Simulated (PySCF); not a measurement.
Gas-phase reaction: H2S2 + H2 → 2 H2S

Computed with PySCF and rigid-rotor harmonic-oscillator thermochemistry at 1 bar. † marks an energy on the PBE0/def2-TZVP geometry and frequencies; other levels use their own. 6-31G* has spherical d functions here. All species are closed-shell singlets. B3LYP is the form with VWN-RPA correlation. No R ln 2 is added for the mirror-image form of H2S2. The harmonic model lacks anharmonicity and excited electronic states, which grow with temperature; levels with a mode under 35 cm⁻¹ are left out. Internal rotation in H2S2 is treated as a harmonic vibration of one conformer, which makes the entropy rough.

ΔH° and ΔS° at 298 K: B3LYP/6-31G* -57 kJ, 29 J/K; BLYP/def2-TZVP† -52 kJ, 30 J/K; PBE/def2-TZVP† -47 kJ, 30 J/K; PBE0/def2-TZVP -55 kJ, 30 J/K.

**Question.** With the heat capacities included, give log10 K (1 bar) at 800, 1000, 1600, 2000, 2500 K from B3LYP/6-31G*, BLYP/def2-TZVP†, PBE/def2-TZVP†, PBE0/def2-TZVP.

**Answer.** 
| T (K) | B3LYP/6-31G* | BLYP/def2-TZVP† | PBE/def2-TZVP† | PBE0/def2-TZVP |
|---|---|---|---|---|
| 800 | 5.0 | 4.7 | 4.4 | 4.9 |
| 1000 | 4.2 | 4.0 | 3.7 | 4.1 |
| 1600 | 2.9 | 2.8 | 2.6 | 2.9 |
| 2000 | 2.4 | 2.3 | 2.2 | 2.4 |
| 2500 | 2.0 | 2.0 | 1.9 | 2.0 |
